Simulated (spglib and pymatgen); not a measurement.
La3Tl in I4/mmm

```cif
data_La6Tl2
_chemical_formula_sum 'La6 Tl2'
_space_group_name_H-M_alt 'I4/mmm'
_space_group_IT_number 139
_space_group_name_Hall '-I 4 2'
_cell_length_a 4.97986
_cell_length_b 4.97986
_cell_length_c 10.50964
_cell_angle_alpha 90.000
_cell_angle_beta 90.000
_cell_angle_gamma 90.000
loop_
_atom_site_label
_atom_site_type_symbol
_atom_site_symmetry_multiplicity
_atom_site_Wyckoff_symbol
_atom_site_fract_x
_atom_site_fract_y
_atom_site_fract_z
_atom_site_occupancy
La1 La 4 d 0.00000 0.50000 0.25000 1
La2 La 2 b 0.00000 0.00000 0.50000 1
Tl1 Tl 2 a 0.00000 0.00000 0.00000 1
```

**Question.** How many optical modes are there at Γ, of which symmetry, and which show in IR and Raman spectra?

**Answer.** Point group 4/mmm, 4 atoms in the primitive cell, 12 modes. Γ = B1g + Eg + 3A2u + 3Eu. Acoustic: A2u + Eu. IR active: 2A2u + 2Eu. Raman active: B1g + Eg. Silent: none. (Labels as in phonopy's character tables, standard setting.)

**Question.** Can this crystal be polar, piezoelectric or chiral, and how many independent tensor components has it?

**Answer.** 
```
Item                                                                                    Value
------------------------  -------------------------------------------------------------------
Point group                                                                             4/mmm
Centre of inversion                                                                       yes
Chiral (Sohncke) group                                                                     no
Spontaneous polarisation                                                            forbidden
Dielectric tensor                                       2 independent; non-zero ε11, ε22, ε33
Piezoelectric tensor                                                                 all zero
Elastic tensor            6 independent; non-zero C11, C12, C13, C22, C23, C33, C44, C55, C66
```

(Cartesian frame: a along x, b in the xy plane; Voigt indices.)

Structure: Materials Project mp-1185103, relaxed with DFT. Worked out with spglib and pymatgen to 0.01 Å.
